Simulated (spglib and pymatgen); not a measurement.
The cell below is in an arbitrary setting: basis, origin, orientation and order of atoms are not standard.

```cif
data_Br12Cs8Pb2
_chemical_formula_sum 'Br12 Cs8 Pb2'
_space_group_name_H-M_alt 'P 1'
_space_group_IT_number 1
_cell_length_a 14.10628
_cell_length_b 9.88305
_cell_length_c 9.88305
_cell_angle_alpha 88.933
_cell_angle_beta 44.466
_cell_angle_gamma 88.505
loop_
_space_group_symop_operation_xyz
  'x, y, z'
loop_
_atom_site_label
_atom_site_type_symbol
_atom_site_fract_x
_atom_site_fract_y
_atom_site_fract_z
_atom_site_occupancy
Br1 Br 0.96532 0.17206 0.86738 1
Br2 Br 0.82088 0.67206 0.15626 1
Br3 Br 0.09012 0.02658 0.15626 1
Br4 Br 0.10046 0.39248 0.37668 1
Br5 Br 0.45498 0.66172 0.29140 1
Br6 Br 0.73456 0.16172 0.73224 1
Br7 Br 0.23456 0.52658 0.86738 1
Br8 Br 0.60046 0.53692 0.73224 1
Br9 Br 0.59012 0.30616 0.37668 1
Br10 Br 0.46532 0.89248 0.64696 1
Br11 Br 0.95498 0.80616 0.64696 1
Br12 Br 0.32088 0.03692 0.29140 1
Cs1 Cs 0.15368 0.84932 0.75990 1
Cs2 Cs 0.65368 0.97336 0.13586 1
Cs3 Cs 0.40176 0.22528 0.88778 1
Cs4 Cs 0.27772 0.34932 0.51182 1
Cs5 Cs 0.27772 0.72528 0.13586 1
Cs6 Cs 0.77772 0.47336 0.88778 1
Cs7 Cs 0.77772 0.84932 0.51182 1
Cs8 Cs 0.90176 0.34932 0.26374 1
Pb1 Pb 0.52772 0.59932 0.51182 1
Pb2 Pb 0.02772 0.09932 0.51182 1
```

**Question.** Reduce this cell to its standard setting and name the space group.

**Answer.** Trigonal, point group -3m, Pearson symbol hR22; the primitive cell holds 22 atoms. Sites, in one of the equivalent choices of origin:

Space group R-3c, hexagonal axes (No. 167); a = 13.8460 Å, b = 13.8460 Å, c = 17.4338 Å, α = 90.00°, β = 90.00°, γ = 120.00°

| atom | site | symmetry | x | y | z |
|---|---|---|---|---|---|
| Cs | 6a | 32 | 0.0000 | 0.0000 | 0.2500 |
| Cs | 18e | .2 | 0.6240 | 0.6240 | 0.2500 |
| Pb | 6b | -3. | 0.0000 | 0.0000 | 0.0000 |
| Br | 36f | 1 | 0.1920 | 0.0284 | 0.1012 |

Structure: Materials Project mp-23436, relaxed with DFT. (spglib and pymatgen; tolerance 0.01 Å.)
